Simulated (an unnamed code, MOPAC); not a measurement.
Process, species as SMILES: C[SiH2]CC(C)=O + 6 [H][H] (H2) → 4 C (CH4) + O (H2O) + [SiH4] (SiH4)

Wanted: energy of full hydrogenation (enthalpy at 298 K), in kcal/mol. Set-up: no spin-orbit coupling; non-relativistic; six Cartesian d functions in 6-31G* and its kin unless marked 5d; no dispersion term unless named; valence correlation only. Basis-set limits of correlation are two-point, X^-3; Hartree-Fock from the larger set. First-principles rows: single points at B3LYP-D3(BJ) geometries (unnamed code), with unscaled harmonic terms from B3LYP/6-31G* (unnamed code) at its own minima. Semi-empirical rows: MOPAC heats of formation at their own minima for 298 K.

```
species         coefficient  E at B3LYP/6-31G* (unnamed code), Eh  E at wB97X-V/def2-TZVPD (unnamed code), Eh  H(298 K) - E, kcal/mol  heat of formation at AM1 (MOPAC), kcal/mol
--------------  -----------  ------------------------------  ------------------------------------  ----------------------  ------------------------------------------
C[SiH2]CC(C)=O           -1                      -523.17787                            -523.16415                   87.27                                      -63.34
[H][H] (H2)              -6                        -1.17549                              -1.17238                    8.44                                       -5.18
C (CH4)                  +4                       -40.51834                             -40.51531                   30.76                                       -8.79
O (H2O)                  +1                       -76.40884                             -76.43464                   15.65                                      -59.25
[SiH4] (SiH4)            +1                      -291.88365                            -291.83995                   22.18                                        4.12
```

Coupled cluster (unnamed code) is a level with limits of its own, used here on species with T1 under 0.025 (0.045 for open shells) and stable references: CCSD(T)/CBS(cc-pV(T+d)Z,cc-pV(Q+d)Z). Value to compare with, CCSD(T)/CBS(cc-pV(T+d)Z,cc-pV(Q+d)Z) (unnamed code): -63.5 kcal/mol. 1 Eh = 627.5095 kcal/mol.

### Question
Compute it at each level from the table, and compare with CCSD(T)/CBS(cc-pV(T+d)Z,cc-pV(Q+d)Z) (unnamed code).

### Answer

- B3LYP/6-31G*: the sum of coefficient times E is -0.13504 Eh, or -84.74 kcal/mol; the thermal terms add 22.96. Result: -61.8 kcal/mol. Its difference against CCSD(T)/CBS(cc-pV(T+d)Z,cc-pV(Q+d)Z) (unnamed code) is 1.7 kcal/mol.
- wB97X-V/def2-TZVPD: the sum of coefficient times E is -0.13740 Eh, or -86.22 kcal/mol; the thermal terms add 22.96. Result: -63.3 kcal/mol. Its difference against CCSD(T)/CBS(cc-pV(T+d)Z,cc-pV(Q+d)Z) (unnamed code) is 0.2 kcal/mol.
- AM1: the sum of coefficient times heat of formation is 4.13 kcal/mol; it needs no thermal term. Its difference against CCSD(T)/CBS(cc-pV(T+d)Z,cc-pV(Q+d)Z) (unnamed code) is 67.6 kcal/mol.
